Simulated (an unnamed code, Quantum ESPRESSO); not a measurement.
# Sc2NOF MXene, 1 layer in an electric field, part 3 of 7

How does Sc2NOF MXene, 1 layer respond to a gate-like field without added charge?

Quantum ESPRESSO 7.5; plane-wave DFT, PBE, GBRV ultrasoft pseudopotentials; geometry and cross-check by the unnamed code with PAW datasets.

So far. Step 3 (Ground state: no field): The run needed 15 iterations to bring the estimated error under 1e-09 Ry; the largest force on any atom, held or free, is 0.02 eV/Å. Step 4 (Potential by pp.x): The vacuum is flat to 0.1 meV/Å, so its level is well defined. Inside the slab the curve depends on the local part of the pseudopotentials; only the vacuum level has a meaning of its own.

### Step 5. Band structure: no field

The density is frozen and the levels are solved along a path.

File f0.bands.in:

```
&control
  prefix = 'f0.bands'
  outdir = './out'
  pseudo_dir = './pseudo'
  calculation = 'bands'
  tefield = .true.
  dipfield = .true.
/
&system
  ibrav = 0
  nat = 5
  ntyp = 4
  ecutwfc = 40
  ecutrho = 200
  occupations = 'smearing'
  smearing = 'fd'
  degauss = 0.004
  edir = 3
  emaxpos = 0.97
  eopreg = 0.04
  eamp = 0.0
  nbnd = 26
/
&electrons
  conv_thr = 1e-07
  mixing_beta = 0.4
  electron_maxstep = 120
  mixing_mode = 'local-TF'
/
ATOMIC_SPECIES
  F   18.9984  f_pbe_v1.4.uspp.F.UPF
  Sc  44.9559  sc_pbe_v1.uspp.F.UPF
  N   14.0070  n_pbe_v1.2.uspp.F.UPF
  O   15.9990  o_pbe_v1.2.uspp.F.UPF
CELL_PARAMETERS angstrom
  3.23878859254119 0.00000000000000 0.00000000000000
  -1.61939429627059 2.80487319862792 0.00000000000000
  0.00000000000000 0.00000000000000 21.75096423340000
ATOMIC_POSITIONS crystal
  F   0.333333333333 0.666666666667 0.389296549012
  Sc  0.666666666667 0.333333333333 0.443649845820
  N   -0.000000000000 -0.000000000000 0.491598933042
  Sc  0.333333333333 0.666666666667 0.565122896388
  O   0.666666666667 0.333333333333 0.598558191438
K_POINTS crystal_b
4
  0.0000000000 0.0000000000 0.0000000000 14
  0.5000000000 0.0000000000 0.0000000000 14
  0.3333333333 0.3333333333 0.0000000000 14
  0.0000000000 0.0000000000 0.0000000000 1
```

Command:

```sh
$ cp -r out/f0.save out/f0.bands.save
$ cp out/f0.xml out/f0.bands.xml
$ OMP_NUM_THREADS=1 mpirun -n 4 pw.x -nk 4 -in f0.bands.in > f0.bands.out
```

What it wrote:

```text
[banner, memory and clock lines left out]
Program PWSCF v.7.5 starts

          URL

     Presently no symmetry can be used with electric field

     Atomic positions and unit cell read from directory:
     ./out/f0.bands.save/

     G-vector sticks info

     bravais-lattice index     =            0
     lattice parameter (alat)  =       6.1204  a.u.
     unit-cell volume          =    1333.4322 (a.u.)^3
     number of atoms/cell      =            5
     number of atomic types    =            4
     number of electrons       =        40.00
     number of Kohn-Sham states=           26
     kinetic-energy cutoff     =      40.0000  Ry
     charge density cutoff     =     200.0000  Ry
     Exchange-correlation= SLA  PW   PBE  PBE
                           (   1   4   3   4   0   0   0)

     celldm(1)=   6.120423  celldm(2)=   0.000000  celldm(3)=   0.000000
     celldm(4)=   0.000000  celldm(5)=   0.000000  celldm(6)=   0.000000

     crystal axes: (cart. coord. in units of alat)
               a(1) = (   1.000000   0.000000   0.000000 )
               a(2) = (  -0.500000   0.866025   0.000000 )
               a(3) = (   0.000000   0.000000   6.715772 )

     reciprocal axes: (cart. coord. in units 2 pi/alat)
               b(1) = (  1.000000  0.577350 -0.000000 )
               b(2) = (  0.000000  1.154701  0.000000 )
               b(3) = (  0.000000 -0.000000  0.148903 )

     PseudoPot. # 1 for F  read from file:
     ./pseudo/f_pbe_v1.4.uspp.F.UPF
     Pseudo is Ultrasoft, Zval =  7.0
     Generated by new atomic code, or converted to UPF format
     Using radial grid of  799 points,  4 beta functions with:
                l(1) =   0
                l(2) =   0
                l(3) =   1
                l(4) =   1
     Q(r) pseudized with  8 coefficients,  rinner =    0.950   0.950   0.950

     PseudoPot. # 2 for Sc read from file:
     ./pseudo/sc_pbe_v1.uspp.F.UPF
     Pseudo is Ultrasoft + core correction, Zval = 11.0
     Generated by new atomic code, or converted to UPF format
     Using radial grid of  849 points,  6 beta functions with:
                l(1) =   0
                l(2) =   0
                l(3) =   1
                l(4) =   1
                l(5) =   2
                l(6) =   2
     Q(r) pseudized with  6 coefficients,  rinner =    1.200   1.200   1.200
                                                       1.200   1.200

     PseudoPot. # 3 for N  read from file:
     ./pseudo/n_pbe_v1.2.uspp.F.UPF
     Pseudo is Ultrasoft + core correction, Zval =  5.0
     Generated by new atomic code, or converted to UPF format
     Using radial grid of  729 points,  4 beta functions with:
                l(1) =   0
                l(2) =   0
                l(3) =   1
                l(4) =   1
     Q(r) pseudized with  8 coefficients,  rinner =    0.900   0.900   0.900

     PseudoPot. # 4 for O  read from file:
     ./pseudo/o_pbe_v1.2.uspp.F.UPF
     Pseudo is Ultrasoft + core correction, Zval =  6.0
     Generated by new atomic code, or converted to UPF format
     Using radial grid of  737 points,  5 beta functions with:
                l(1) =   0
                l(2) =   0
                l(3) =   1
                l(4) =   1
                l(5) =   2
     Q(r) pseudized with  8 coefficients,  rinner =    0.900   0.900   0.900
                                                       0.900   0.900

     atomic species   valence    mass     pseudopotential
     F                 7.00    18.99840     F ( 1.00)
     Sc               11.00    44.95590     Sc( 1.00)
     N                 5.00    14.00700     N ( 1.00)
     O                 6.00    15.99900     O ( 1.00)

     No symmetry found

   Cartesian axes

     site n.     atom                  positions (alat units)
         1        F      tau(   1) = (  -0.0000000   0.5773503   2.6144267  )
         2        Sc     tau(   2) = (   0.5000000   0.2886751   2.9794510  )
         3        N      tau(   3) = (   0.0000000   0.0000000   3.3014661  )
         4        Sc     tau(   4) = (  -0.0000000   0.5773503   3.7952363  )
         5        O      tau(   5) = (   0.5000000   0.2886751   4.0197801  )

     number of k points=    43  Fermi-Dirac smearing, width (Ry)=  0.0040
                       cart. coord. in units 2pi/alat
        k(    1) = (   0.0000000   0.0000000   0.0000000), wk =   0.0465116
        k(    2) = (   0.0357143   0.0206197   0.0000000), wk =   0.0465116
        k(    3) = (   0.0714286   0.0412393   0.0000000), wk =   0.0465116
        k(    4) = (   0.1071429   0.0618590   0.0000000), wk =   0.0465116
        k(    5) = (   0.1428571   0.0824786   0.0000000), wk =   0.0465116
        k(    6) = (   0.1785714   0.1030983   0.0000000), wk =   0.0465116
        k(    7) = (   0.2142857   0.1237179   0.0000000), wk =   0.0465116
        k(    8) = (   0.2500000   0.1443376   0.0000000), wk =   0.0465116
        k(    9) = (   0.2857143   0.1649572   0.0000000), wk =   0.0465116
        k(   10) = (   0.3214286   0.1855769   0.0000000), wk =   0.0465116
        k(   11) = (   0.3571429   0.2061965   0.0000000), wk =   0.0465116
        k(   12) = (   0.3928571   0.2268162   0.0000000), wk =   0.0465116
        k(   13) = (   0.4285714   0.2474358   0.0000000), wk =   0.0465116
        k(   14) = (   0.4642857   0.2680555   0.0000000), wk =   0.0465116
        k(   15) = (   0.5000000   0.2886751   0.0000000), wk =   0.0465116
        k(   16) = (   0.4880952   0.3092948   0.0000000), wk =   0.0465116
        k(   17) = (   0.4761905   0.3299144   0.0000000), wk =   0.0465116
        k(   18) = (   0.4642857   0.3505341   0.0000000), wk =   0.0465116
        k(   19) = (   0.4523810   0.3711537   0.0000000), wk =   0.0465116
        k(   20) = (   0.4404762   0.3917734   0.0000000), wk =   0.0465116
        k(   21) = (   0.4285714   0.4123930   0.0000000), wk =   0.0465116
        k(   22) = (   0.4166667   0.4330127   0.0000000), wk =   0.0465116
        k(   23) = (   0.4047619   0.4536324   0.0000000), wk =   0.0465116
        k(   24) = (   0.3928571   0.4742520   0.0000000), wk =   0.0465116
        k(   25) = (   0.3809524   0.4948717   0.0000000), wk =   0.0465116
        k(   26) = (   0.3690476   0.5154913   0.0000000), wk =   0.0465116
        k(   27) = (   0.3571429   0.5361110   0.0000000), wk =   0.0465116
        k(   28) = (   0.3452381   0.5567306   0.0000000), wk =   0.0465116
        k(   29) = (   0.3333333   0.5773503   0.0000000), wk =   0.0465116
        k(   30) = (   0.3095238   0.5361110   0.0000000), wk =   0.0465116
        k(   31) = (   0.2857143   0.4948717   0.0000000), wk =   0.0465116
[...]
k = 0.4643 0.3505 0.0000 (  5712 PWs)   bands (ev):

   -49.9152 -49.1776 -29.0069 -28.6473 -28.5220 -28.2814 -27.8655 -27.8153
   -24.7231 -17.5705 -13.4183  -7.2866  -6.5533  -6.4985  -5.0578  -4.0849
    -3.7060  -3.4111  -2.8676  -2.6692   1.3241   2.8277   3.0728   3.2591
     3.4854   3.8883

          k = 0.4524 0.3712 0.0000 (  5702 PWs)   bands (ev):

   -49.9148 -49.1771 -28.9989 -28.6460 -28.5370 -28.2756 -27.8651 -27.8275
   -24.7206 -17.5646 -13.4143  -7.2718  -6.5692  -6.4923  -5.0203  -4.0872
    -3.7096  -3.4764  -2.8852  -2.6341   1.3549   2.7750   3.0171   3.2482
     3.4556   3.8916

          k = 0.4405 0.3918 0.0000 (  5710 PWs)   bands (ev):

   -49.9142 -49.1764 -28.9889 -28.6444 -28.5555 -28.2686 -27.8652 -27.8420
   -24.7176 -17.5575 -13.4093  -7.2538  -6.5886  -6.4849  -4.9735  -4.0919
    -3.7146  -3.5463  -2.9051  -2.6006   1.3937   2.7115   2.9549   3.2287
     3.4303   3.8969

          k = 0.4286 0.4124 0.0000 (  5710 PWs)   bands (ev):

   -49.9135 -49.1757 -28.9771 -28.6427 -28.5768 -28.2604 -27.8683 -27.8555
   -24.7143 -17.5496 -13.4035  -7.2332  -6.6111  -6.4765  -4.9185  -4.0998
    -3.7297  -3.6065  -2.9283  -2.5700   1.4403   2.6397   2.8868   3.2055
     3.4099   3.9053

          k = 0.4167 0.4330 0.0000 (  5702 PWs)   bands (ev):

   -49.9127 -49.1749 -28.9635 -28.6409 -28.6003 -28.2513 -27.8824 -27.8595
   -24.7108 -17.5413 -13.3972  -7.2107  -6.6359  -6.4674  -4.8564  -4.1115
    -3.7750  -3.6325  -2.9561  -2.5431   1.4948   2.5621   2.8137   3.1835
     3.3927   3.9178

          k = 0.4048 0.4536 0.0000 (  5716 PWs)   bands (ev):

   -49.9120 -49.1741 -28.9487 -28.6394 -28.6248 -28.2417 -27.9012 -27.8595
   -24.7075 -17.5329 -13.3905  -7.1874  -6.6624  -6.4581  -4.7883  -4.1272
    -3.8454  -3.6260  -2.9890  -2.5200   1.5576   2.4815   2.7371   3.1658
     3.3768   3.9346

          k = 0.3929 0.4743 0.0000 (  5710 PWs)   bands (ev):

   -49.9112 -49.1733 -28.9330 -28.6514 -28.6363 -28.2321 -27.9204 -27.8590
   -24.7043 -17.5250 -13.3838  -7.1640  -6.6895  -6.4489  -4.7159  -4.1463
    -3.9218  -3.6038  -3.0268  -2.5008   1.6289   2.4005   2.6590   3.1531
     3.3612   3.9554

          k = 0.3810 0.4949 0.0000 (  5724 PWs)   bands (ev):

   -49.9106 -49.1726 -28.9170 -28.6759 -28.6350 -28.2229 -27.9385 -27.8583
   -24.7015 -17.5178 -13.3774  -7.1419  -6.7161  -6.4404  -4.6407  -4.1686
    -3.9960  -3.5727  -3.0689  -2.4854   1.7085   2.3218   2.5814   3.1450
     3.3456   3.9789

          k = 0.3690 0.5155 0.0000 (  5726 PWs)   bands (ev):

   -49.9100 -49.1719 -28.9016 -28.6988 -28.6336 -28.2149 -27.9542 -27.8577
   -24.6993 -17.5117 -13.3716  -7.1222  -6.7404  -6.4329  -4.5652  -4.1937
    -4.0636  -3.5364  -3.1135  -2.4736   1.7953   2.2477   2.5068   3.1407
     3.3306   4.0026

          k = 0.3571 0.5361 0.0000 (  5728 PWs)   bands (ev):

   -49.9095 -49.1714 -28.8882 -28.7179 -28.6326 -28.2087 -27.9664 -27.8572
   -24.6976 -17.5070 -13.3669  -7.1067  -6.7603  -6.4271  -4.4932  -4.2214
    -4.1199  -3.4988  -3.1569  -2.4654   1.8859   2.1804   2.4388   3.1391
     3.3172   4.0236

          k = 0.3452 0.5567 0.0000 (  5734 PWs)   bands (ev):

   -49.9092 -49.1711 -28.8789 -28.7309 -28.6319 -28.2050 -27.9741 -27.8569
   -24.6965 -17.5041 -13.3638  -7.0968  -6.7735  -6.4233  -4.4341  -4.2472
    -4.1602  -3.4672  -3.1922  -2.4605   1.9704   2.1242   2.3841   3.1392
     3.3073   4.0382

          k = 0.3333 0.5774 0.0000 (  5748 PWs)   bands (ev):

   -49.9091 -49.1710 -28.8756 -28.7355 -28.6317 -28.2038 -27.9767 -27.8568
   -24.6962 -17.5030 -13.3627  -7.0935  -6.7781  -6.4219  -4.4097  -4.2567
    -4.1773  -3.4538  -3.2069  -2.4589   2.0124   2.0984   2.3594   3.1395
     3.3034   4.0435

          k = 0.3095 0.5361 0.0000 (  5724 PWs)   bands (ev):

   -49.9096 -49.1715 -28.8854 -28.7203 -28.6324 -28.2070 -27.9674 -27.8573
   -24.6976 -17.5074 -13.3681  -7.1033  -6.7610  -6.4278  -4.4662  -4.2710
    -4.0993  -3.5027  -3.1525  -2.4650   1.9469   2.0768   2.4752   3.1368
     3.3224   4.0211

          k = 0.2857 0.4949 0.0000 (  5718 PWs)   bands (ev):

   -49.9112 -49.1732 -28.9005 -28.6901 -28.6329 -28.2110 -27.9441 -27.8589
   -24.7017 -17.5212 -13.3860  -7.1186  -6.7195  -6.4458  -4.5492  -4.3012
    -3.9689  -3.5918  -3.0462  -2.4824   1.8704   2.0046   2.6887   3.1315
     3.3781   3.9603

          k = 0.2619 0.4536 0.0000 (  5718 PWs)   bands (ev):

   -49.9140 -49.1763 -28.9069 -28.6695 -28.6220 -28.2081 -27.9139 -27.8616
   -24.7082 -17.5448 -13.4181  -7.1213  -6.6681  -6.4745  -4.6241  -4.3289
    -3.8464  -3.6727  -2.9351  -2.5078   1.8012   1.9422   2.8829   3.1316
     3.4504   3.8771

          k = 0.2381 0.4124 0.0000 (  5708 PWs)   bands (ev):

   -49.9181 -49.1807 -28.8997 -28.6716 -28.5914 -28.1936 -27.8836 -27.8629
   -24.7171 -17.5784 -13.4641  -7.1028  -6.6171  -6.5100  -4.6861  -4.3515
    -3.7753  -3.6998  -2.8354  -2.5337   1.7394   1.8978   3.0072   3.1447
     3.4962   3.7866

          k = 0.2143 0.3712 0.0000 (  5710 PWs)   bands (ev):

   -49.9234 -49.1864 -28.8783 -28.6828 -28.5566 -28.1658 -27.8755 -27.8432
   -24.7280 -17.6221 -13.5215  -7.0630  -6.5735  -6.5467  -4.7321  -4.3672
    -3.8161  -3.6170  -2.7611  -2.5430   1.6878   1.8715   3.0341   3.1545
     3.4856   3.6992

          k = 0.1905 0.3299 0.0000 (  5704 PWs)   bands (ev):

   -49.9296 -49.1931 -28.8458 -28.6948 -28.5238 -28.1253 -27.8799 -27.8133
   -24.7412 -17.6753 -13.5865  -7.0078  -6.5804  -6.5406  -4.7579  -4.3758
    -3.8728  -3.5270  -2.7245  -2.5152   1.6489   1.8662   2.9804   3.0820
     3.4815   3.6260

          k = 0.1667 0.2887 0.0000 (  5674 PWs)   bands (ev):

   -49.9365 -49.2005 -28.8133 -28.6971 -28.4947 -28.0754 -27.8839 -27.7853
   -24.7565 -17.7370 -13.6544  -6.9458  -6.6065  -6.5206  -4.7608  -4.3796
    -3.9415  -3.4362  -2.7047  -2.4645   1.6239   1.8870   2.7995   3.0249
     3.4401   3.6322

          k = 0.1429 0.2474 0.0000 (  5668 PWs)   bands (ev):

   -49.9437 -49.2082 -28.8017 -28.6706 -28.4699 -28.0236 -27.8823 -27.7608
   -24.7740 -17.8048 -13.7204  -6.8868  -6.6229  -6.5113  -4.7435  -4.3830
    -4.0248  -3.3348  -2.6714  -2.4217   1.6144   1.9342   2.5863   2.9914
     3.3446   3.6851

          k = 0.1190 0.2062 0.0000 (  5666 PWs)   bands (ev):

   -49.9508 -49.2157 -28.8119 -28.6172 -28.4495 -27.9843 -27.8644 -27.7400
   -24.7930 -17.8756 -13.7807  -6.8405  -6.6254  -6.5094  -4.7132  -4.3904
    -4.1196  -3.2112  -2.6173  -2.4036   1.6225   1.9905   2.4232   2.9573
     3.2469   3.6957

          k = 0.0952 0.1650 0.0000 (  5660 PWs)   bands (ev):

   -49.9573 -49.2227 -28.8292 -28.5554 -28.4333 -27.9689 -27.8239 -27.7232
   -24.8125 -17.9445 -13.8323  -6.8146  -6.6100  -6.5115  -4.6772  -4.4032
    -4.2177  -3.0638  -2.5520  -2.4110   1.6497   2.0075   2.3578   2.9121
     3.1795   3.6266

          k = 0.0714 0.1237 0.0000 (  5679 PWs)   bands (ev):

   -49.9628 -49.2287 -28.8463 -28.4967 -28.4211 -27.9681 -27.7749 -27.7103
   -24.8309 -18.0064 -13.8735  -6.8067  -6.5815  -6.5156  -4.6413  -4.4185
    -4.3081  -2.9154  -2.4919  -2.4244   1.6963   1.9683   2.3557   2.8864
     3.1559   3.5180

          k = 0.0476 0.0825 0.0000 (  5675 PWs)   bands (ev):

   -49.9671 -49.2332 -28.8601 -28.4486 -28.4127 -27.9715 -27.7323 -27.7012
   -24.8461 -18.0556 -13.9032  -6.8073  -6.5520  -6.5197  -4.6125  -4.4302
    -4.3788  -2.8148  -2.4475  -2.4076   1.7588   1.9149   2.3167   2.9391
     3.1528   3.4089

          k = 0.0238 0.0412 0.0000 (  5709 PWs)   bands (ev):

   -49.9697 -49.2361 -28.8690 -28.4171 -28.4077 -27.9749 -27.7040 -27.6959
   -24.8563 -18.0873 -13.9211  -6.8096  -6.5312  -6.5227  -4.5977  -4.4345
    -4.4211  -2.7866  -2.3960  -2.3800   1.8230   1.8715   2.2473   3.0508
     3.1485   3.3053

          k = 0.0000 0.0000 0.0000 (  5711 PWs)   bands (ev):

   -49.9707 -49.2371 -28.8721 -28.4061 -28.4061 -27.9763 -27.6941 -27.6941
   -24.8599 -18.0983 -13.9271  -6.8105  -6.5238  -6.5238  -4.5946  -4.4345
    -4.4345  -2.7865  -2.3693  -2.3693   1.8542   1.8542   2.2116   3.1447
     3.1447   3.2236

     XML data file, pseudopotentials, collected wavefunctions

[key lines of the parts left out:]
Dipole field         -0.0008 Ry au,
```

Band numbers count within the set of bands kept for display. Electronic bands along the path, in eV, zero at the highest filled level of the SCF mesh; v1 is the highest filled band, c1 the lowest empty one:

| point | v4 | v3 | v2 | v1 | c1 | c2 | c3 | c4 |
| --- | --- | --- | --- | --- | --- | --- | --- | --- |
| Γ | -2.07 | -0.42 | 0.00 | 0.00 | 4.22 | 4.22 | 4.58 | 5.51 |
| halfway | -1.68 | -0.95 | -0.26 | -0.09 | 3.80 | 4.63 | 4.79 | 5.43 |
| M | -1.33 | -0.94 | -0.46 | -0.38 | 3.65 | 5.27 | 5.54 | 5.61 |
| halfway | -1.41 | -1.26 | -0.59 | -0.17 | 3.86 | 4.93 | 5.18 | 5.55 |
| K | -1.81 | -1.08 | -0.84 | -0.09 | 4.38 | 4.47 | 4.73 | 5.51 |
| halfway | -1.57 | -1.07 | -0.34 | -0.10 | 3.99 | 4.26 | 5.17 | 5.39 |
| Γ | -2.07 | -0.42 | 0.00 | 0.00 | 4.22 | 4.22 | 4.58 | 5.51 |

Along this path the valence top lies at Γ and the conduction bottom at M.

### Step 6. SCF with pw.x: field 0.1 V/Å

eamp is the field in Hartree atomic units (1 a.u. = 51.42 V/Å). With dipfield on, it is the field in the vacuum beside an isolated sheet. The run starts from the density of the one before.

File f1.in:

```
&control
  prefix = 'f1'
  outdir = './out'
  pseudo_dir = './pseudo'
  calculation = 'scf'
  tprnfor = .true.
  tefield = .true.
  dipfield = .true.
/
&system
  ibrav = 0
  nat = 5
  ntyp = 4
  ecutwfc = 40
  ecutrho = 200
  occupations = 'smearing'
  smearing = 'fd'
  degauss = 0.004
  edir = 3
  emaxpos = 0.97
  eopreg = 0.04
  eamp = 0.00194469
/
&electrons
  conv_thr = 1e-09
  mixing_beta = 0.4
  electron_maxstep = 120
  mixing_mode = 'plain'
  startingpot = 'file'
/
ATOMIC_SPECIES
  F   18.9984  f_pbe_v1.4.uspp.F.UPF
  Sc  44.9559  sc_pbe_v1.uspp.F.UPF
  N   14.0070  n_pbe_v1.2.uspp.F.UPF
  O   15.9990  o_pbe_v1.2.uspp.F.UPF
CELL_PARAMETERS angstrom
  3.23878859254119 0.00000000000000 0.00000000000000
  -1.61939429627059 2.80487319862792 0.00000000000000
  0.00000000000000 0.00000000000000 21.75096423340000
ATOMIC_POSITIONS crystal
  F   0.333333333333 0.666666666667 0.389296549012
  Sc  0.666666666667 0.333333333333 0.443649845820
  N   -0.000000000000 -0.000000000000 0.491598933042
  Sc  0.333333333333 0.666666666667 0.565122896388
  O   0.666666666667 0.333333333333 0.598558191438
K_POINTS automatic
  12 12 1 0 0 0
```

Command:

```sh
$ cp -r out/f0.save out/f1.save
$ OMP_NUM_THREADS=1 mpirun -n 4 pw.x -nk 4 -in f1.in > f1.out
```

What it wrote:

```text
[banner, memory and clock lines left out]
Program PWSCF v.7.5 starts
[...]
number of electrons       =        40.00
     number of Kohn-Sham states=           24
     kinetic-energy cutoff     =      40.0000  Ry
     charge density cutoff     =     200.0000  Ry
[...]
number of k points=    74  Fermi-Dirac smearing, width (Ry)=  0.0040
[...]
Dense  grid:    63707 G-vectors     FFT dimensions: (  27,  27, 192)
[...]
The initial density is read from file :
[...]
negative rho (up, down):  1.212E-03 0.000E+00
[...]
Starting wfcs are   38 randomized atomic wfcs
[...]
negative rho (up, down):  1.212E-03 0.000E+00
[...]
estimated scf accuracy    <       0.00227166 Ry
[...]
negative rho (up, down):  1.211E-03 0.000E+00
[...]
estimated scf accuracy    <       0.00500832 Ry
[...]
negative rho (up, down):  1.211E-03 0.000E+00
[...]
estimated scf accuracy    <       0.00001194 Ry
[...]
negative rho (up, down):  1.212E-03 0.000E+00
[...]
estimated scf accuracy    <       0.00000432 Ry
[...]
negative rho (up, down):  1.212E-03 0.000E+00
[...]
estimated scf accuracy    <       0.00000084 Ry
[...]
negative rho (up, down):  1.212E-03 0.000E+00
[...]
estimated scf accuracy    <       0.00000015 Ry
[...]
negative rho (up, down):  1.212E-03 0.000E+00
[...]
estimated scf accuracy    <          5.2E-09 Ry
[...]
negative rho (up, down):  1.212E-03 0.000E+00
[...]
estimated scf accuracy    <          4.7E-09 Ry
[...]
negative rho (up, down):  1.212E-03 0.000E+00
[...]
Computed dipole along edir(3) :
        Dipole               -0.0363 Ry au,         -0.0923 Debye
        Dipole field         -0.0003 Ry au,
        E field amplitude [Ha a.u.]:  1.9447E-03
        Potential amp.        0.1805 Ry
        Total length         39.4592 bohr
[...]
the Fermi energy is    -0.4167 ev
!    total energy              =    -290.46105196 Ry
     estimated scf accuracy    <          1.9E-10 Ry
     smearing contrib. (-TS)   =      -0.00000000 Ry
     internal energy E=F+TS    =    -290.46105196 Ry
[...]
one-electron contribution =   -2359.33645060 Ry
     hartree contribution      =    1183.08379917 Ry
     xc contribution           =     -49.00717945 Ry
     ewald contribution        =     934.79862533 Ry
     electric field correction =       0.00015359 Ry
     convergence has been achieved in   9 iterations
     negative rho (up, down):  1.212E-03 0.000E+00
[...]
Total force =     0.003414     Total SCF correction =     0.000053
[...]
```

Numbers from this step:

```
free energy                          : -3951.9239 eV
Fermi energy                         : -0.4167 eV
dipole along the normal              : -0.01922 e·Å
valence top, on the run's zero       : -2.352 eV
conduction bottom, on the run's zero : 1.299 eV
gap by band count                    : 3.651 eV
```

The dipole goes from -0.0437 to -0.0192 e Å, 0.2446 e Å per V/Å.

(Continued in part 4 of 7.)

[Logs are printed without paths, hosts, clocks, repeated set-up lines and the standing remarks that a program may print on its own settings, such as how far it seeks lower states.]

[Hosts, paths, dates, database ids (printed as entryN), source tags and the programs' standing remarks are cut or masked in the printed files.]

[Maps of the electrostatic potential energy from the unnamed code leave out the sawtooth potential of an applied field or a dipole correction, so their vacuum need not be flat; planar profiles and work functions include it.]
